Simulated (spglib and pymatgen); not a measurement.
A powder of Ta2Se8I is tetragonal.

Simulated powder pattern, Cu Kα, λ = 1.54184 Å (kinematic, ideal powder, no thermal factors, no anomalous dispersion; the 18 strongest lines at most, above 1 %, up to 2θ = 90°):

```tsv
2θ (°)	I/Imax (%)
12.79	100
18.12	41
21.41	17
27.45	7.2
28.99	19
30.39	13
32.02	26
33.09	18
36.71	11
37.98	24
40.23	71
41.23	26
43.62	12
47.34	9.4
48.37	7.9
51.49	7.0
74.48	15
76.86	7.1
```

Task: What lattice and cell parameters give these lines?

Result: Centring I, a = b = 9.792 Å, c = 12.996 Å, α = β = γ = 90.00°. Lines: 12.79° (110), 18.12° (200), 21.41° (211), 27.45° (004), 28.99° (213), 30.39° (114), 32.02° (312), 33.09° (204), 36.71° (400), 37.98° (224), 40.23° (314), 41.23° (420), 43.62° (422), 47.34° (510), 48.37° (334), 51.49° (316), 74.48° (714)+(554), 76.86° (518). The structure behind the pattern has space group I422 (No. 97); the lines alone need not fix it.

Coordinates from mp-30531 of the Materials Project (computed, not measured). (spglib and pymatgen; tolerance 0.01 Å.)
